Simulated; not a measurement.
CH4Si, SMILES `C=[SiH2]` (excited triplet) (charge 0, multiplicity 3). This triplet is an excited state, 1.67 eV above the relaxed singlet at the level composite: frozen-core CCSD(T) with HF/cc-pVQZ and the correlation energy extrapolated as X^-3 from cc-pVTZ and cc-pVQZ, plus CCSDT(Q) minus CCSD(T) in cc-pVDZ // B3LYP-D3(BJ)/def2-TZVP.

Z-matrix (Å, degrees):
```
C
H 1 1.0836
H 1 1.0870 2 114.53
Si 1 1.8447 2 123.18 3 179.97
H 4 1.4901 1 111.73 2 119.30
H 4 1.4901 5 108.24 1 -123.42
```
Charge 0, spin multiplicity 3.

### Question
Give the natural occupations of the active orbitals, the CASSCF energy and the corrected energy for frozen-core fic-MRCISD+Q@CASSCF(12e,12o)/cc-pVTZ // B3LYP-D3(BJ)/def2-TZVP.

### Answer

```yaml
natural_occupations: 1.99, 1.98, 1.98, 1.98, 1.98, 1.00, 1.00, 0.03, 0.02, 0.02, 0.02, 0.02
CASSCF energy: -329.1552 Ha
corrected_energy: -329.3664 Ha
weight_of_the_reference: 0.927
```
